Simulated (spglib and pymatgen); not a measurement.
Space group Immm (No. 71); a = 4.3124 Å, b = 6.7031 Å, c = 14.2644 Å, α = β = γ = 90.00°

| atom | site | symmetry | x | y | z |
|---|---|---|---|---|---|
| Nd | 4j | mm2 | 0.0000 | 0.5000 | 0.1334 |
| Nd | 2a | mmm | 0.0000 | 0.0000 | 0.0000 |
| Cu | 8l | m.. | 0.0000 | 0.3152 | 0.3342 |
| Ge | 4h | m2m | 0.0000 | 0.1880 | 0.5000 |
| Ge | 4i | mm2 | 0.0000 | 0.0000 | 0.2163 |

### Question
Do the factor-group analysis of the Γ-point phonons.

### Answer
Point group mmm, 11 atoms in the primitive cell, 33 modes. Γ = 5Ag + 2B1g + 3B2g + 5B3g + Au + 6B1u + 6B2u + 5B3u. Acoustic: B1u + B2u + B3u. IR active: 5B1u + 5B2u + 4B3u. Raman active: 5Ag + 2B1g + 3B2g + 5B3g. Silent: Au. (Labels as in phonopy's character tables, standard setting.)

The structure is the DFT-relaxed one (GGA, GGA+U or r2SCAN) of Materials Project entry mp-505292. Worked out with spglib and pymatgen to 0.01 Å.
